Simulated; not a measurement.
A self-consistent single point of FeGe (I4_1md, 4 atoms in the cell) with the unnamed code.

Level of theory: PBE (plane waves, PAW; the unnamed code).

```yaml
crystal:
  lattice:
    - [-1.61157, 1.61157, 5.45599]
    - [1.61157, -1.61157, 5.45599]
    - [1.61157, 1.61157, -5.45599]
  atoms:
    - { symbol: Fe, position: [0.75000, 0.75000, 0.00000], spin: 4.0 }
    - { symbol: Fe, position: [0.50000, 0.00000, 0.50000], spin: 4.0 }
    - { symbol: Ge, position: [0.16600, 0.16600, 0.00000] }
    - { symbol: Ge, position: [0.91600, 0.41600, 0.50000] }
```
(The spins are starting values, not results.)

Reference input (self-consistent single point, DFT, PBE, plane waves, default PAW files): basis.ecutwfc = 420 eV; kpoints.mp_grid.grid = 7 7 7; hamiltonian.xc = pbe; hamiltonian.pseudopotentials = {kind: paw} (the program's default PAW files); magnetization.spin_polarized = true; scf.occupations.method = gaussian; scf.occupations.width = 0.136 eV. This run's input differs from it in these lines:

Input for the unnamed code:
```diff
@@ -14,3 +14,3 @@
 kpoints:
-  mp_grid: { grid: [7, 7, 7] }
+  mp_grid: { grid: [6, 6, 6] }
 hamiltonian:
@@ -21,3 +21,3 @@
 scf:
-  occupations: { method: gaussian, width: 0.136 }
+  occupations: { method: gaussian, width: 0.03 }
 output:
```

Log, with long lists cut:

```
SCF iter   1: F=—  HF=-17549.937876 eV  |F-HF|=—  |Δ(HF+E_count)|=         —  Δρ=1.30e-1 (↑1.30e-1 ↓8.88e-2)  dr2=1.00e0  dr2_m=6.08e0  M=4.112 μB ∫|m|=4.872 μB  β_m=0.30  ethr=1.66e-3  ⟨swp⟩=1.1  Hψ=11303  notcnv=0
Mixer restart at iter 1: flushing history
all-band conjugate gradients solve this SCF's bands
preconditioner: auto → Resta (q_TF=auto, 2.754 Å⁻¹)
   [... lines left out ...]
SCF iter  12: F=—  HF=-17550.656356 eV  |F-HF|=—  |Δ(HF+E_count)|=   1.90e-8  Δρ=1.18e-5 (↑3.55e-6 ↓1.18e-5)  dr2=4.75e-8  dr2_m=2.72e-8  M=3.022 μB ∫|m|=3.700 μB  β_m=0.99  ethr=2.67e-10  ⟨swp⟩=2.0  Hψ=4142  notcnv=0  defer=243
SCF iter  13: F=-17550.656356 eV  HF=-17550.656356 eV  |F-HF|=6.46e-9  |Δ(HF+E_count)|=   2.08e-9  Δρ=2.25e-6 (↑2.25e-6 ↓1.22e-6)  dr2=6.93e-9  dr2_m=1.87e-10  M=3.022 μB ∫|m|=3.700 μB  ethr=7.92e-11  ⟨swp⟩=7.0  Hψ=9260  notcnv=0
SCF 1 converged in 13 iterations: F = -17550.656356 eV  dr2 = 6.93e-9
Magnetization: 3.0221 μB (31.5110 up, 28.4890 down)
Absolute magnetization: 3.7005 μB (∫|ρ↑−ρ↓|, with the PAW one-centre terms)
Spin contamination: 0.1165 ħ² per cell (⟨S²⟩ above its minimum at these occupations)
Per-site moments (μB) at R_I (Å): [(1.642941984445967, 1.0001137530797015), (1.6429419844459665, 1.0001137530797017), (-0.067641784927957, 1.0001137530797017), (-0.06764178492795705, 1.0001137530797015)]
Free energy (F): -17550.656356 eV
Internal energy: -17550.655267 eV  (E = F + TS)
E sigma→0 (E₀):  -17550.655811 eV
Entropy (-TS):   -0.001089 eV (-0.272 meV/atom)
Fermi energy:    14.878729 eV
--- Forces (eV/Å), atoms counted from 1 ---
  atom   1  Fe     0.00000000    -0.00000000    -0.27948448
  atom   2  Fe    -0.00000000     0.00000000    -0.27948448
   [... lines left out ...]
  atom   4  Ge    -0.00000000     0.00000000     0.27948796
--- Stress (GPa, compression-positive) ---
       -2.529440      -0.000000      -0.000000
       -0.000000      -2.529440      -0.000000
       -0.000000       0.000000      -2.945246
  P = ⅓ Tr σ = -2.6680 GPa (-26.680 kbar)
  The stress holds the Pulay correction. Without it, at fixed plane waves, as pw.x and ABINIT print it: P = -2.7265 GPa
```

The run converged in 13 iterations. Against the reference run the free energy is nearly the same (within 1 meV/atom), the pressure goes from -2.97 to -2.67 GPa, the largest force goes from 0.262 to 0.279 eV/Å and the size of the net moment goes from 0.72 to 0.76 μB/atom.

The starting cell was generated: these elements placed on a structure prototype, without a prior relaxation; it need not be a known phase or ordering of this composition. Its lattice was rescaled by a random factor within 2.5 % of one. The magnetic order is the one reached from the typed start; others were not searched systematically. The unnamed code's pressure includes its estimate of the finite-basis (Pulay) stress.

Cost on one core of a shared machine: roughly 30 s.
